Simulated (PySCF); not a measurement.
Gas-phase reaction: GaNH₂ + CH₄ + CH₃CN = Ga(CH₃)₂NH₂ + HCN

Energies from PySCF, thermal terms from the rigid-rotor harmonic-oscillator model, ideal gas at 1 bar. † marks an energy on the PBE0/def2-TZVP geometry and frequencies; other levels use their own. MP2 freezes the core. All species are closed-shell singlets. Ga: all electrons, no relativistic terms. GaNH₂, Ga(CH₃)₂NH₂: computed as isolated molecules; such fragments, hydroxides, amides, oligomers or adducts are transient or little studied in the gas. MP2 isn't extrapolated to the basis-set limit.

PBE0/def2-TZVP gives ΔH°(298 K) = -10 kJ.

Question: What do M06-2X/def2-TZVP†, MP2/def2-SVP†, PBE0/def2-SVP† give?

Answer: M06-2X/def2-TZVP†: -22 kJ; MP2/def2-SVP†: -32 kJ; PBE0/def2-SVP†: -9 kJ. For scale, ΔH°(298 K) is -10 kJ at this level, -15 kJ at ωB97M-V/def2-TZVP†, and runs from -48 to 33 kJ over the 18 levels computed († marks an energy on the PBE0/def2-TZVP geometry).
